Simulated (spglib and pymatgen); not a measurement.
## RbHfCdF₇ in Cmcm

Space group Cmcm (No. 63); a = 6.8855 Å, b = 11.3051 Å, c = 8.6165 Å, α = β = γ = 90.00°

| atom | site | symmetry | x | y | z |
|---|---|---|---|---|---|
| Rb | 4a | 2/m.. | 0.0000 | 0.0000 | 0.0000 |
| Hf | 4c | m2m | 0.0000 | 0.6925 | 0.2500 |
| Cd | 4c | m2m | 0.0000 | 0.3092 | 0.2500 |
| F | 8g | ..m | 0.2075 | 0.1422 | 0.2500 |
| F | 4c | m2m | 0.0000 | 0.5122 | 0.2500 |
| F | 8f | m.. | 0.0000 | 0.7030 | 0.0167 |
| F | 8g | ..m | 0.3243 | 0.3462 | 0.2500 |

What layers does a cut along (100) meet, and what is the surface unit cell?

Surface mesh 8.616 Å × 11.305 Å, angle 90.0°, area 97.41 Å². The stacking repeats (up to a lateral shift) every 3.443 Å. Layers (atoms within 0.1 Å grouped), per mesh:

```
layer  height (Å)           atoms  formal charge  gap to next (Å)
-----  ----------  --------------  -------------  ---------------
1            0.00  Cd2 F6 Hf2 Rb2             +8             1.21
2            1.21              F2             -2             0.22
3            1.43              F2             -2             0.59
4            2.01              F2             -2             0.22
5            2.23              F2             -2             1.21
```

With formal charges Rb +1, Hf +4, Cd +2, F -1: the layers are charged, but a repeat unit that starts at layer 4 has no dipole, Tasker type II (non-polar for that cut).

The structure is the DFT-relaxed one (GGA, GGA+U or r2SCAN) of Materials Project entry mp-1209212. Worked out with spglib and pymatgen to 0.01 Å.
